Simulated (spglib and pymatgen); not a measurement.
AlPO4: a form to analyse

```
CELL_PARAMETERS angstrom
      4.94224     0.00000     0.00000
     -2.47112     4.28011     0.00000
      0.00000     0.00000    10.95551
ATOMIC_POSITIONS crystal
  Al 0.46561 0.00000 0.33333
  Al 0.00000 0.46561 0.66667
  Al 0.53439 0.53439 0.00000
  P  0.46571 0.00000 0.83333
  P  0.00000 0.46571 0.16667
  P  0.53429 0.53429 0.50000
  O  0.25905 0.41505 0.11682
  O  0.58495 0.84400 0.45015
  O  0.15600 0.74095 0.78349
  O  0.41505 0.25905 0.88318
  O  0.84400 0.58495 0.54985
  O  0.74095 0.15600 0.21651
  O  0.41632 0.29365 0.39729
  O  0.70635 0.12267 0.73062
  O  0.87733 0.58368 0.06396
  O  0.29365 0.41632 0.60271
  O  0.12267 0.70635 0.26938
  O  0.58368 0.87733 0.93604
```

Problem. Write the same structure as an XYZ file.

Solution. 
```xyz
18
Lattice="4.9422 0.0000 0.0000 -2.4711 4.2801 0.0000 0.0000 0.0000 10.9555" Properties=species:S:1:pos:R:3 pbc="T T T"
Al     2.3012     0.0000     3.6518
Al    -1.1506     1.9929     7.3037
Al     1.3205     2.2872     0.0000
P      2.3017     0.0000     9.1296
P     -1.1508     1.9933     1.8259
P      1.3203     2.2868     5.4778
O      0.2546     1.7765     1.2798
O      0.8053     3.6124     4.9317
O     -1.0600     3.1713     8.5835
O      1.4111     1.1088     9.6757
O      2.7258     2.5036     6.0239
O      3.2765     0.6677     2.3720
O      1.3319     1.2569     4.3525
O      3.1878     0.5250     8.0044
O      2.8936     2.4982     0.7007
O      0.4225     1.7819     6.6030
O     -1.1392     3.0233     2.9512
O      0.7167     3.7551    10.2548
```

Structure: Materials Project mp-5331, relaxed with DFT. Analysis: spglib and pymatgen, 0.01 Å.
